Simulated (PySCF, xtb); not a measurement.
Bonds broken one at a time in the series silaethenyl-X. Gas-phase values, no solvent. One relaxed conformer stands for each flexible species; it need not be the lowest. Strings in code marks are SMILES.

Quantity: homolytic bond dissociation enthalpy at 298 K (no spin–orbit term), in eV. Thermal and zero-point terms are GFN2-xTB rigid-rotor harmonic values (xtb).

A: Si–Br bond of `C=[SiH]Br`, giving `C=[SiH]` and `[Br]`
B: Si–C bond of `C=[SiH]C=O` (C–Si–C–O torsion 0°), giving `C=[SiH]` and `[CH]=O`
C: B–Si bond of `B[SiH]=C` (H–B–Si–C torsion 180°), giving `C=[SiH]` and `[BH2]`
D: Si–C bond of `C=[SiH]C(C)C` (C–Si–C–C torsion 1°), giving `C=[SiH]` and `C[CH]C`
E: Si–C bond of `C=[SiH]C(=O)O` (C–Si–C–O torsion 0°, Si–C–O–H torsion -180°), giving `C=[SiH]` and `O=[C]O` (O–C–O–H torsion 0°)
F: Si–C bond of `C=[SiH]CC` (C–Si–C–C torsion 1°), giving `C=[SiH]` and `[CH2]C`

Task: Put the candidates in order of homolytic bond dissociation enthalpy at 298 K (no spin–orbit term), lowest first, for PBE-D3(BJ)/def2-TZVP // PBE0-D3(BJ)/def2-TZVP (PySCF).

Result: B (2.98 eV), D (3.33 eV), E (3.44 eV), F (3.53 eV), C (3.99 eV), A (4.11 eV)
